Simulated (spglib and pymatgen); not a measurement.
Simulated powder pattern, Fe Kα, λ = 1.93735 Å (kinematic, ideal powder, no thermal factors, no anomalous dispersion; the 14 strongest lines at most, above 1 %, up to 2θ = 90°):

```csv
2θ (°),I/Imax (%)
40.51,53
40.57,47
40.63,43
44.39,32
44.53,33
48.43,31
48.47,31
51.56,44
51.73,43
51.88,41
52.94,51
53.05,53
53.17,55
56.91,100
```

Question: Pick the candidate that matches the pattern.
A. Dy2Ga3Ni, P3m1 (No. 156), a = b = 4.2911 Å, c = 7.5116 Å, α = β = 90.00°, γ = 120.00°
B. Ga3SiNi4, R3, hexagonal axes (No. 146), a = b = 6.5714 Å, c = 7.8565 Å, α = β = 90.00°, γ = 120.00°
C. GdDy3Ni4, Pm (No. 6), a = 5.3757 Å, b = 4.1821 Å, c = 7.0135 Å, α = γ = 90.00°, β = 90.23°
D. Dy2(GaNi)5, Pm (No. 6), a = 8.8574 Å, b = 4.0659 Å, c = 15.4291 Å, α = γ = 90.00°, β = 90.20°

Answer: D, Dy2(GaNi)5, Pm (No. 6), a = 8.8574 Å, b = 4.0659 Å, c = 15.4291 Å, α = γ = 90.00°, β = 90.20°

Other candidates: Dy2Ga3Ni, DFT-relaxed, Materials Project mp-1225386; GdDy3Ni4, DFT-relaxed, Materials Project mp-1224739; Ga3SiNi4, DFT-relaxed, Materials Project mp-1224819.

Structure: Materials Project mp-1226188, relaxed with DFT. Worked out with spglib and pymatgen to 0.01 Å.
